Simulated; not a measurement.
# C on Al(100): change of the work function, part 4 of 4

Wanted: Δφ(θ) for C/Al(100), starting from the hollow site.

Plane-wave DFT, LDA, built-in PAW.

So far, work function, upper face (eV): step 2 (the clean slab) 4.49; step 3 (37 atoms, coverage 0.111 ML, cell 3x3) 4.37; step 4 (17 atoms, coverage 0.25 ML, cell 2x2) 4.22; step 5 (18 atoms, coverage 0.5 ML, cell 2x2) 3.86.

In doubt: Bader basins on short bonds can need a finer grid (step 6), which would bear on Bader charges.

## (6) Adsorbate added, k-mesh 10×10×1, coverage 1 ML

System of this step: Al4C (C/Al(100)). The cell holds 5 atoms: 4 Al and 1 C. Cell: a = 2.864 Å, b = 2.864 Å, c = 24.617 Å, α = 90.0°, β = 90.0°, γ = 90.0°. Vacuum lies along c.

Another coverage, to see how the dipoles act on each other as their distance changes.

input.yaml

```yaml
crystal:
  lattice:
    - [2.8637824638, 0.0, 0.0]
    - [0.0, 2.8637824638, 0.0]
    - [0.0, 0.0, 24.6169415855]
  atoms:
    - { symbol: Al, position: [0.5, 0.5, 0.365601875] }
    - { symbol: Al, position: [0.0, 0.0, 0.4478622968] }
    - { symbol: Al, position: [0.5, 0.5, 0.5317763165] }
    - { symbol: Al, position: [0.0, 0.0, 0.6140869097] }
    - { symbol: C, position: [0.5, 0.5, 0.634398125] }
kpoints:
  mp_grid: { grid: [10, 10, 1] }
hamiltonian:
  xc: lda
scf:
  occupations: { method: fermi_dirac, width: 0.1 }
  convergence: { dr2_threshold: 1.0e-08 }
efield:
  axis: 3
  dipole_correction: true
  ramp_position: 0.97
  ramp_width: 0.06
relax:
  f_tol: 0.02
  max_steps: 60
  constraints: [{ sites: [0, 1] }]
output:
  bader: true
  write_potential: true
  write_density: true
  volumetric_format: npy
```

The run is started by

```bash
$ dft run input.yaml --threads 4 --pin off --max-ram 6144MiB --backend cpu --events-out ev --progress --plain --runs-dir out
```

Numbers of over 12 decimals in the logs are rounded to 6 here.

The program printed:

```text
[...]
Crystal: 5 atoms, lattice volume = 201.890 Å³
Basis set: ecut = 420 eV, 3959 PW (Γ)
Bands: 13, of which v1, the nominal top of the filled ones, is band 8 counted from 1 (7 counted from 0)
Symmetry: 8 space group operations
[...]
k-points: 21 of 100
[...]
- { symbol: Al, position: [0.5, 0.5, 0.524236] }
    - { symbol: Al, position: [0, 0.0, 0.608985] }
    - { symbol: C, position: [0.5, 0.5, 0.604291] }
--- Bader charges: 5 sites ---
  site symbol  charge [e]  shift [e]
     0     Al      0.0350     0.0000
     1     Al      0.0608     0.0002
     2     Al      0.5449     0.0003
     3     Al      2.2294     0.0007
     4      C     -2.8701     0.0012
  estimated error of the sums over rays = 5.2e-4 e
[key lines of the parts left out:]
SCF converged after 6 iterations
Free energy (F): -2292.601076 eV
Fermi energy:    0.400493 eV
Dipole field:    D = 0.033735 V/Å  (p = 0.037639 e·Å, saw-weighted, corrected)
Work function:   Φ+ = 3.4143 eV   Φ− = 4.2447 eV
```

Wall time 19 s (4 threads of Arm Neoverse V1, shared host); peak memory 0.39 GiB.

The steps of the relaxation:

```csv
step,energy less that of the first step (eV),largest force component (eV/Å)
1,0.0000,2.6064
2,-0.5551,2.3854
3,-1.0288,1.0901
4,-1.1225,0.5750
5,-1.1680,0.2475
6,-1.1706,0.0138
```

Forces are held to the 8 operations that the run works with; a distortion that breaks them can't arise in this run.

The atoms that moved most (Å):

| atom | dx | dy | dz | length |
| --- | --- | --- | --- | --- |
| C5 | 0.000 | 0.000 | -0.741 | 0.741 |
| Al3 | 0.000 | 0.000 | -0.186 | 0.186 |
| Al4 | 0.000 | 0.000 | -0.126 | 0.126 |

Final coordinates:

```cif
data_structure
_symmetry_space_group_name_H-M 'P 1'
_symmetry_Int_Tables_number 1
_cell_length_a 2.8638
_cell_length_b 2.8638
_cell_length_c 24.6169
_cell_angle_alpha 90.000
_cell_angle_beta 90.000
_cell_angle_gamma 90.000
_cell_volume 201.89
loop_
_atom_site_label
_atom_site_type_symbol
_atom_site_fract_x
_atom_site_fract_y
_atom_site_fract_z
_atom_site_occupancy
Al1 Al 0.50000 0.50000 0.36560 1
Al2 Al 0.00000 0.00000 0.44786 1
Al3 Al 0.50000 0.50000 0.52424 1
Al4 Al 0.00000 0.00000 0.60899 1
C5 C 0.50000 0.50000 0.60429 1
```

Running mean over 2.025 Å of the planar mean; the ramp of the sawtooth is left out. Electron's electrostatic potential energy less the Fermi level against z:

z (Å), electron's electrostatic potential energy less the Fermi level (eV) and a bar from the least value:
```
      3.5       4.24 ##############################
      4.0       4.24 ##############################
      4.5       4.24 ##############################
      5.0       4.24 ##############################
      5.5       4.23 ##############################
      6.0       4.19 ##############################
      6.5       4.02 #############################
      7.0       3.48 ############################
      7.5       1.87 ########################
      8.0      -0.54 ##################
      8.5      -2.88 ############
      9.0      -4.26 #########
      9.5      -4.61 ########
     10.0      -4.71 ########
     10.5      -4.79 #######
     11.0      -4.96 #######
     11.5      -5.29 ######
     12.0      -5.35 ######
     12.5      -5.25 ######
     13.0      -4.80 #######
     13.5      -5.00 #######
     14.0      -6.74 ###
     14.5      -7.79 
     15.0      -7.69 
     15.5      -6.03 ####
     16.0      -2.05 ##############
     16.5       1.35 #######################
     17.0       2.86 ###########################
     17.5       3.28 ############################
     18.0       3.38 ############################
     18.5       3.41 ############################
     19.0       3.41 ############################
     19.5       3.41 ############################
     20.0       3.41 ############################
     20.5       3.41 ############################
     21.0       3.41 ############################
     21.5       3.41 ############################
```

The relaxation took 6 steps and lowered the energy by 1.2 eV; the largest force on the free atoms ends at 0.014 eV/Å.

The covered face has 3.41 eV, -1.08 eV against the clean one; the bare back face has moved by -0.25 eV, a measure of how thin the slab is. The added atoms end 0.1 Å under the highest substrate atom on average, so this is no overlayer any more.

## (7) Work function against coverage

This step: plane-wave DFT, LDA, built-in PAW; work function against coverage.

The runs are now put side by side.

Numbers from this step:

- work function of the clean face: 4.490 eV
- largest change of the work function: -1.076 eV

The work function of the covered face by coverage:

| coverage (adsorbates/nm²) | work function of the covered face (eV) |
| --- | --- |
| 0.00 | 4.49 |
| 1.35 | 4.37 |
| 3.05 | 4.22 |
| 6.10 | 3.86 |
| 12.19 | 3.41 |

The dipole per adsorbate comes from the change of the cell's dipole. Coverage, by row:

| coverage (1/nm²) | coverage (ML) | work function (eV) | change (eV) | dipole per adsorbate, positive end outwards (debye) | mean height of the added atoms over the highest substrate atom (Å) |
| --- | --- | --- | --- | --- | --- |
| 1.355 | 0.1111 | 4.374 | -0.1157 | 0.184 | -0.01879 |
| 3.048 | 0.25 | 4.221 | -0.2688 | 0.171 | -0.03745 |
| 6.097 | 0.5 | 3.861 | -0.6288 | 0.195 | 0.2638 |
| 12.19 | 1 | 3.414 | -1.076 | 0.181 | -0.1155 |

## (8) The slab at 0.25 ML, atoms frozen

This step: plane-wave DFT, LDA, built-in PAW.

System of this step: Al16C (C/Al(100)). The cell holds 17 atoms: 16 Al and 1 C. Cell: a = 5.728 Å, b = 5.728 Å, c = 24.617 Å, α = 90.0°, β = 90.0°, γ = 90.0°. Vacuum lies along c.

To see where the charge goes, the covered slab, the bare substrate and the adsorbate layer are each run at the same frozen positions and on the same grid.

input.yaml

```yaml
crystal:
  lattice:
    - [5.7275649276, 0.0, 0.0]
    - [0.0, 5.7275649276, 0.0]
    - [0.0, 0.0, 24.6169415855]
  atoms:
    - { symbol: Al, position: [0.25, 0.25, 0.365601875] }
    - { symbol: Al, position: [0.0, 0.0, 0.4478622968] }
    - { symbol: Al, position: [0.25, 0.25, 0.5288953726] }
    - { symbol: Al, position: [-0.0067457167, -0.0067457167, 0.6138954409] }
    - { symbol: Al, position: [0.25, 0.75, 0.365601875] }
    - { symbol: Al, position: [0.0, 0.5, 0.4478622968] }
    - { symbol: Al, position: [0.25, 0.75, 0.5285304771] }
    - { symbol: Al, position: [-0.0067457167, 0.5067457167, 0.6138954409] }
    - { symbol: Al, position: [0.75, 0.25, 0.365601875] }
    - { symbol: Al, position: [0.5, 0.0, 0.4478622968] }
    - { symbol: Al, position: [0.75, 0.25, 0.5285304771] }
    - { symbol: Al, position: [0.5067457167, -0.0067457167, 0.6138954409] }
    - { symbol: Al, position: [0.75, 0.75, 0.365601875] }
    - { symbol: Al, position: [0.5, 0.5, 0.4478622968] }
    - { symbol: Al, position: [0.75, 0.75, 0.5285638082] }
    - { symbol: Al, position: [0.5067457167, 0.5067457167, 0.6138954409] }
    - { symbol: C, position: [0.25, 0.25, 0.6123740376] }
kpoints:
  mp_grid: { grid: [5, 5, 1] }
hamiltonian:
  xc: lda
scf:
  occupations: { method: fermi_dirac, width: 0.1 }
  convergence: { dr2_threshold: 1.0e-08 }
efield:
  axis: 3
  dipole_correction: true
  ramp_position: 0.97
  ramp_width: 0.06
output:
  write_potential: true
  write_density: true
  volumetric_format: npy
```

The program printed:

```text
[...]
Crystal: 17 atoms, lattice volume = 807.559 Å³
Basis set: ecut = 420 eV, 15895 PW (Γ)
Bands: 43, of which v1, the nominal top of the filled ones, is band 26 counted from 1 (25 counted from 0)
Symmetry: 8 space group operations
[...]
k-points: 6 of 25
[...]
SCF iter   1: F=—  HF=-8443.409847 eV  |F-HF|=—  |Δ(HF+E_count)|=         —  Δρ=2.76e-3  dr2=2.79e-1  ethr=1.77e-3  p=-0.010 e·Å  D=-2.29e-3 V/Å  ΔV_dip=0.06 eV  dr2_dipole=5.96e-2  V_vac-E_F(+/−)=4.35/4.30 eV  ⟨swp⟩=12.0  Hψ=1729  notcnv=0  defer=1
[...]
SCF iter   7: F=-8443.379733 eV  HF=-8443.379733 eV  |F-HF|=4.31e-9  |Δ(HF+E_count)|=   1.28e-7  Δρ=5.32e-7  dr2=4.85e-9  ethr=1.92e-11  p=0.036 e·Å  D=8.02e-3 V/Å  ΔV_dip=-0.20 eV  dr2_dipole=1.89e-10  V_vac-E_F(+/−)=4.22/4.42 eV  ⟨swp⟩=17.2  Hψ=1194  notcnv=0
SCF 1 converged in 7 iterations: F = -8443.379733 eV  dr2 = 4.85e-9
[...]
SCF converged after 7 iterations
Free energy (F): -8443.379733 eV
[...]
Internal energy: -8443.121243 eV  (E = F + TS)
E sigma→0 (E₀):  -8443.250488 eV
Entropy (-TS):   -0.258489 eV (-15.205 meV/atom)
Fermi energy:    -0.185882 eV
Dipole field:    D = 0.008029 V/Å  (p = 0.035831 e·Å, saw-weighted, corrected)
Work function:   Φ+ = 4.2208 eV   Φ− = 4.4184 eV
[...]
--- Band table (eV; the first three rows and the last of 6) ---
  k-point 0: bands = [... 22 lower, -1.4991, -1.4585, -0.8983, -0.5385, -0.5385, -0.2865, -0.0639, -0.0084, ... 13 higher]
  k-point 1: bands = [... 22 lower, -1.1245, -1.0032, -0.8118, -0.5079, -0.2395, -0.1195, 0.0770, 0.4586, ... 13 higher]
  k-point 2: bands = [... 22 lower, -1.6067, -1.1270, -0.3265, -0.1694, 0.1055, 0.1860, 0.7056, 0.8196, ... 13 higher]
  k-point 5: bands = [... 22 lower, -0.6607, -0.3708, -0.2965, -0.0642, 0.1356, 0.1635, 0.4495, 0.6604, ... 13 higher]
```

Wall time 7.6 s (4 threads); peak memory 1 GiB; 29 s of CPU time.

This step gave:

```
energy at zero smearing        : -8443.2505 eV
work function, upper face      : 4.221 eV
work function, lower face      : 4.418 eV
dipole along the normal        : 0.03583 e·Å
step between the vacuum levels : -0.1976 eV
```

The work function of the upper face is 4.22 eV.

## (9) The substrate of the 0.25 ML cell alone

System of this step: C/Al(100), substrate alone, atoms held. The cell holds 16 atoms: 16 Al. Cell: a = 5.728 Å, b = 5.728 Å, c = 24.617 Å, α = 90.0°, β = 90.0°, γ = 90.0°. Vacuum lies along c.

The second part, atoms unmoved.

Changes to input.yaml since step 8:

```diff
@@ -22,3 +22,2 @@
     - { symbol: Al, position: [0.5067457167, 0.5067457167, 0.6138954409] }
-    - { symbol: C, position: [0.25, 0.25, 0.6123740376] }
 kpoints:
```

The program printed:

```text
[...]
Crystal: 16 atoms, lattice volume = 807.559 Å³
Basis set: ecut = 420 eV, 15895 PW (Γ)
Bands: 40, of which v1, the nominal top of the filled ones, is band 24 counted from 1 (23 counted from 0)
Symmetry: 8 space group operations
[...]
k-points: 6 of 25
[...]
SCF iter   1: F=—  HF=-8201.226857 eV  |F-HF|=—  |Δ(HF+E_count)|=         —  Δρ=2.09e-3  dr2=5.18e-2  ethr=1.77e-3  p=0.000 e·Å  D=3.83e-5 V/Å  ΔV_dip=-0.00 eV  dr2_dipole=1.53e-5  V_vac-E_F(+/−)=4.37/4.38 eV  ⟨swp⟩=8.2  Hψ=1436  notcnv=0  defer=2
[...]
SCF iter   7: F=-8201.217209 eV  HF=-8201.217209 eV  |F-HF|=2.05e-9  |Δ(HF+E_count)|=   4.23e-8  Δρ=3.00e-7  dr2=1.70e-9  ethr=2.08e-11  p=0.005 e·Å  D=1.02e-3 V/Å  ΔV_dip=-0.03 eV  dr2_dipole=7.89e-14  V_vac-E_F(+/−)=4.47/4.50 eV  ⟨swp⟩=12.2  Hψ=853  notcnv=0
SCF 1 converged in 7 iterations: F = -8201.217209 eV  dr2 = 1.70e-9
[...]
SCF converged after 7 iterations
Free energy (F): -8201.217209 eV
[...]
Internal energy: -8200.921491 eV  (E = F + TS)
E sigma→0 (E₀):  -8201.069350 eV
Entropy (-TS):   -0.295717 eV (-18.482 meV/atom)
Fermi energy:    -0.424326 eV
Dipole field:    D = 0.001022 V/Å  (p = 0.004562 e·Å, saw-weighted, corrected)
Work function:   Φ+ = 4.4745 eV   Φ− = 4.4997 eV
[...]
--- Band table (eV; the first three rows and the last of 6) ---
  k-point 0: bands = [... 20 lower, -1.6066, -1.4995, -1.4995, -0.4239, -0.4128, -0.3917, -0.3917, -0.1302, ... 12 higher]
  k-point 1: bands = [... 20 lower, -2.0054, -1.2202, -0.5831, -0.5571, -0.3107, -0.2606, -0.2410, -0.2172, ... 12 higher]
  k-point 2: bands = [... 20 lower, -1.6959, -1.6675, -1.1538, -0.7886, -0.0426, 0.2470, 0.2687, 0.8521, ... 12 higher]
  k-point 5: bands = [... 20 lower, -0.5319, -0.5278, -0.2173, -0.1974, -0.1547, -0.1370, 0.0464, 0.5549, ... 12 higher]
```

Wall time 6.2 s (4 threads); peak memory 0.99 GiB.

Numbers from this step:

```yaml
energy_at_zero_smearing: -8201.0693 eV
work_function_upper_face: 4.475 eV
work_function_lower_face: 4.500 eV
dipole_along_the_normal: 0.004562 e·Å
step_between_the_vacuum_levels: -0.02517 eV
```

The work function of the upper face is 4.47 eV.

## (10) The adsorbate layer of the 0.25 ML cell alone

System of this step: C/Al(100), adsorbate layer alone, atoms held. The cell holds 1 atom: 1 C. Cell: a = 5.728 Å, b = 5.728 Å, c = 24.617 Å, α = 90.0°, β = 90.0°, γ = 90.0°. Vacuum lies along c.

The third part; a free layer of atoms may carry a moment, so spin is on.

input.yaml, the sections that differ from step 9:

```yaml
crystal:
  lattice:
    - [5.7275649276, 0.0, 0.0]
    - [0.0, 5.7275649276, 0.0]
    - [0.0, 0.0, 24.6169415855]
  atoms:
    - { symbol: C, position: [0.25, 0.25, 0.6123740376], spin: 1.0 }
magnetization:
  spin_polarized: true
# kpoints, hamiltonian, scf, efield, output: as in step 9
```

The program printed:

```text
[...]
Crystal: 1 atoms, lattice volume = 807.559 Å³
Basis set: ecut = 420 eV, 15895 PW (Γ)
Bands: 7, of which v1, the nominal top of the filled ones, is band 2 counted from 1 (1 counted from 0)
Symmetry: 8 space group operations
k-points: 6 of 25
[...]
Starting moments: Σ|m| = 1 μB on 1 of 1 site
[...]
SCF iter   1: F=—  HF=-233.922102 eV  |F-HF|=—  |Δ(HF+E_count)|=         —  Δρ=7.21e-3 (↑7.21e-3 ↓6.73e-3)  dr2=2.26e-3  dr2_m=3.59e-1  M=2.000 μB ∫|m|=2.000 μB  β_m=1.00  ethr=5.44e-5  p=0.000 e·Å  D=2.33e-9 V/Å  ΔV_dip=-0.00 eV  dr2_dipole=9.39e-13  V_vac-E_F(+/−)=5.84/5.84 eV  ⟨swp⟩=1.0  Hψ=803  notcnv=0
[...]
spin=Collinear: Resta preconditioning applied to the charge; magnetization (m = ρ↑ − ρ↓) channel mixes plain (no charge-response kernel on spin).
SCF iter   2: F=—  HF=-234.154544 eV  |F-HF|=—  |Δ(HF+E_count)|=   2.32e-1  Δρ=9.58e-4 (↑9.58e-4 ↓2.93e-4)  dr2=4.29e-3  dr2_m=2.81e-3  M=2.000 μB ∫|m|=2.000 μB  β_m=1.00  ethr=5.44e-5  p=0.000 e·Å  D=1.93e-7 V/Å  ΔV_dip=-0.00 eV  dr2_dipole=2.24e-13  V_vac-E_F(+/−)=6.24/6.24 eV  ⟨swp⟩=2.8  Hψ=159  notcnv=0  κ⁻¹=1.0e0(r=1)
[...]
SCF iter   8: F=—  HF=-234.230867 eV  |F-HF|=—  |Δ(HF+E_count)|=   1.30e-3  Δρ=1.30e-5 (↑1.30e-5 ↓8.02e-6)  dr2=1.95e-6  dr2_m=7.05e-8  M=2.000 μB ∫|m|=2.000 μB  β_m=1.20  ethr=2.10e-8  p=0.000 e·Å  D=5.33e-7 V/Å  ΔV_dip=-0.00 eV  dr2_dipole=4.78e-19  V_vac-E_F(+/−)=6.12/6.12 eV  ⟨swp⟩=2.4  Hψ=119  notcnv=0
[...]
spin-set hold released at iteration 8 (site moments contracting): the magnetisation degrees of freedom join the quasi-Newton model from the next iteration; the mixer history was flushed
SCF iter   9: F=—  HF=-234.231506 eV  |F-HF|=—  |Δ(HF+E_count)|=   6.40e-4  Δρ=1.08e-5 (↑7.31e-6 ↓1.08e-5)  dr2=1.47e-6  dr2_m=4.16e-8  M=2.000 μB ∫|m|=2.000 μB  β_m=1.20  ethr=2.10e-8  p=0.000 e·Å  D=5.33e-7 V/Å  ΔV_dip=-0.00 eV  dr2_dipole=1.19e-17  V_vac-E_F(+/−)=6.12/6.12 eV  ⟨swp⟩=2.0  Hψ=114  notcnv=0  κ⁻¹=1.0e0(r=1)
density mixer auto → broyden: gapped, with many states about μ (density of states about μ 2.00 of a free-electron gas's, 20 screened modes)
SCF iter  10: F=—  HF=-234.232014 eV  |F-HF|=—  |Δ(HF+E_count)|=   5.08e-4  Δρ=6.05e-6 (↑4.96e-6 ↓6.05e-6)  dr2=4.03e-7  dr2_m=6.22e-8  M=2.000 μB ∫|m|=2.000 μB  β_m=1.20  ethr=2.10e-8  p=0.000 e·Å  D=5.34e-7 V/Å  ΔV_dip=-0.00 eV  dr2_dipole=4.61e-17  V_vac-E_F(+/−)=6.12/6.12 eV  ⟨swp⟩=2.0  Hψ=114  notcnv=0  κ⁻¹=2.3e-1(r=2)
[...]
SCF iter  21: F=-234.232142 eV  HF=-234.232142 eV  |F-HF|=4.85e-9  |Δ(HF+E_count)|=   4.62e-9  Δρ=1.89e-8 (↑1.75e-8 ↓1.89e-8)  dr2=6.54e-12  dr2_m=4.19e-13  M=2.000 μB ∫|m|=2.000 μB  ethr=1.00e-12  p=0.000 e·Å  D=5.25e-7 V/Å  ΔV_dip=-0.00 eV  dr2_dipole=7.21e-18  V_vac-E_F(+/−)=6.12/6.12 eV  ⟨swp⟩=3.4  Hψ=260  notcnv=0
SCF 1 converged in 21 iterations: F = -234.232142 eV  dr2 = 6.54e-12
[...]
at 1 of the mixer's solves, the last at iteration 11, it left a direction of its history that read negative out of its fit and stepped the other way along it
[...]
this state was not tested for a lower state beside it, because the mixer in use, unlike msr1, does not test its closes by its own steps (another_mixer; see scf.mixing.algorithm and scf.lower_state_search)
SCF converged after 21 iterations
Magnetization: 2.0000 μB (3.0000 up, 1.0000 down)
Absolute magnetization: 2.0002 μB (∫|ρ↑−ρ↓|, with the PAW one-centre terms)
[...]
Per-site moments (μB) at R_I (Å): [(1.982452, 2.362620532635)]
Free energy (F): -234.232142 eV
[...]
Internal energy: -234.042662 eV  (E = F + TS)
E sigma→0 (E₀):  -234.137402 eV
Entropy (-TS):   -0.189480 eV (-189.480 meV/atom)
Fermi energy:    -5.972732 eV
Dipole field:    D = 0.000001 V/Å  (p = 0.000002 e·Å, saw-weighted, corrected)
Work function:   Φ+ = 6.1195 eV   Φ− = 6.1195 eV
[...]
--- Band table (eV; the first three rows and the last of 12) ---
[...]
```

Elapsed: 5 s, on 4 threads; peak memory 0.71 GiB; 18 s of CPU time.

Numbers from this step:

* energy at zero smearing: -234.1374 eV
* total moment: 2.000 μB
* site moments: 1.982 μB
* work function, upper face: 6.120 eV
* dipole along the normal: 2.35e-6 e·Å

Site moment by atom:

```csv
atom,site moment (μB)
C1,1.98
```

The free layer carries a moment of 2.0 μB a cell.

## (11) Density difference at 0.25 ML

This step: plane-wave DFT, LDA, built-in PAW; density difference on adsorption.

The densities of the parts are taken from that of the whole and averaged over planes; the first moment of what is left gives the step in the potential.

This step gave:

- largest charge moved: 0.003316 e/Å²
- potential step from the moved charge: -0.1723 eV

Planar mean, whole system less its parts. Table of electron density difference by z:

| z (Å) | electron density difference (e/Å³) |
| --- | --- |
| 4.5 | -1.3e-7 |
| 5.0 | -1.0e-6 |
| 5.5 | -4.5e-6 |
| 6.0 | -1.6e-5 |
| 6.5 | -4.3e-5 |
| 7.0 | -8.8e-5 |
| 7.5 | -8.6e-5 |
| 8.0 | 1.4e-4 |
| 8.5 | 4.4e-4 |
| 9.0 | -3.7e-5 |
| 9.5 | -9.9e-4 |
| 10.0 | -6.2e-4 |
| 10.5 | 9.4e-4 |
| 11.0 | 0.00111 |
| 11.5 | -9.3e-4 |
| 12.0 | -0.00118 |
| 12.5 | 0.00164 |
| 13.0 | 0.00122 |
| 13.5 | -0.00283 |
| 14.0 | -0.00233 |
| 14.5 | -0.00116 |
| 15.0 | 0.00638 |
| 15.5 | 0.00536 |
| 16.0 | -0.00265 |
| 16.5 | -0.00272 |
| 17.0 | -0.00115 |
| 17.5 | -3.6e-4 |
| 18.0 | -9.3e-5 |
| 18.5 | -2.0e-5 |
| 19.0 | -3.5e-6 |
| 19.5 | -2.7e-7 |

The electrons moved below z oscillates, so the rows of the table below give means over windows of 1 Å about each position, cut where the curve ends. Its maxima inside the range that stand out by 2 % of the span (Å: e/Å²): 8.9: 2.1e-4, 11.2: 3.5e-4, 13.1: 7.0e-4, 15.7: 0.00332. Its minima: 7.7: -1.2e-4, 10.1: -6.2e-4, 12.2: -6.3e-4, 14.6: -0.00232.

Planar mean, whole system less its parts. Electrons moved below z against z; means over each step:

| z (Å) | electrons moved below z (e/Å²) |
| --- | --- |
| 4 | 3.7e-8 |
| 5 | -4.8e-7 |
| 6 | -8.9e-6 |
| 7 | -6.1e-5 |
| 8 | -5.9e-5 |
| 9 | 1.2e-4 |
| 10 | -4.7e-4 |
| 11 | 9.9e-5 |
| 12 | -3.6e-4 |
| 13 | 3.5e-4 |
| 14 | -0.00136 |
| 15 | -3.6e-4 |
| 16 | 0.00254 |
| 17 | 5.0e-4 |
| 18 | 3.4e-5 |
| 19 | 8.7e-7 |
| 20 | -1.5e-7 |

## (12) Outcome

| Item | Value |
| --- | --- |
| work function of the clean face | 4.49 eV |
| work function at 0.11 ML | 4.37 eV |
| work function at 0.25 ML | 4.22 eV |
| work function at 0.5 ML | 3.86 eV |
| work function at 1 ML | 3.41 eV |
| dipole per adsorbate at 0.11 ML, positive end outwards | 0.18 D |
| step of the potential from the moved charge at 0.25 ML, upper less lower side, atoms held | -0.172 eV |

What this shows: At the lowest coverage C changes the work function of Al(100) by under 0.15 eV, within the error of so thin a slab; the largest change, -1.08 eV, comes at higher coverage. At some coverage the adsorbate ends level with or under the highest substrate atom. The slab has 4 layers, at the tabulated experimental lattice constant, one starting site was run, and quantum-size effects of a slab this thin can reach one or two tenths of an eV.

[Logs are printed without paths, hosts, clocks, repeated set-up lines and the standing remarks that a program may print on its own settings, such as how far it seeks lower states.]

[Hosts, paths, dates, database ids (printed as entryN), source tags and the programs' standing remarks are cut or masked in the printed files.]

[Maps of the electrostatic potential energy from the program leave out the sawtooth potential of an applied field or a dipole correction, so their vacuum need not be flat; planar profiles and work functions include it.]
